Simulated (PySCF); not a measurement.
Gas-phase reaction: H3SiPH2 + 5 PO2 ⇌ 3 HPO3 + 3 P + H2SiO

Computed with PySCF (xtb for GFN2) and rigid-rotor harmonic-oscillator thermochemistry at 1 bar. † marks an energy on the PBE0/def2-TZVP geometry and frequencies; other levels use their own. MP2 and CCSD(T) freeze the core. Open shells (unrestricted): PO2 (multiplicity 2), P (multiplicity 4); the rest are closed-shell singlets. GFN2 has no spin-polarisation term. HPO3, H2SiO: computed as isolated molecules; such fragments, hydroxides, amides, oligomers or adducts are transient or little studied in the gas. MP2 isn't extrapolated to the basis-set limit; its ΔH°(298 K) is 13.1 kJ in def2-SVP and 88.5 kJ in def2-TZVPP. CCSD(T) isn't extrapolated to the basis-set limit; its ΔH°(298 K) is 17.9 kJ in def2-SVP and 91.6 kJ in def2-TZVPP. The harmonic model lacks anharmonicity and excited electronic states, which grow with temperature; levels with a mode under 35 cm⁻¹ are left out. Internal rotation in H3SiPH2, HPO3 is treated as a harmonic vibration of one conformer, which makes the entropy rough. Warning, large T1 diagnostic: H2SiO (CCSD(T)/def2-SVP†).

ΔH° and ΔS° at 298 K: CCSD(T)/def2-SVP† 18 kJ, 11 J/K; GFN2-xTB 334 kJ, 15 J/K; MP2/def2-TZVPP† 88 kJ, 11 J/K; PBE/def2-TZVP† 338 kJ, 11 J/K.

### Question
With the heat capacities included, give log10 K (1 bar) at 1000, 1200, 1400, 1600, 1800 K from CCSD(T)/def2-SVP†, GFN2-xTB, MP2/def2-TZVPP†, PBE/def2-TZVP†.

### Answer
| T (K) | CCSD(T)/def2-SVP† | GFN2-xTB | MP2/def2-TZVPP† | PBE/def2-TZVP† |
|---|---|---|---|---|
| 1000 | 0.0 | -16.1 | -3.7 | -16.8 |
| 1200 | 0.2 | -13.1 | -2.8 | -13.7 |
| 1400 | 0.4 | -10.9 | -2.2 | -11.5 |
| 1600 | 0.6 | -9.3 | -1.7 | -9.9 |
| 1800 | 0.7 | -8.0 | -1.3 | -8.6 |
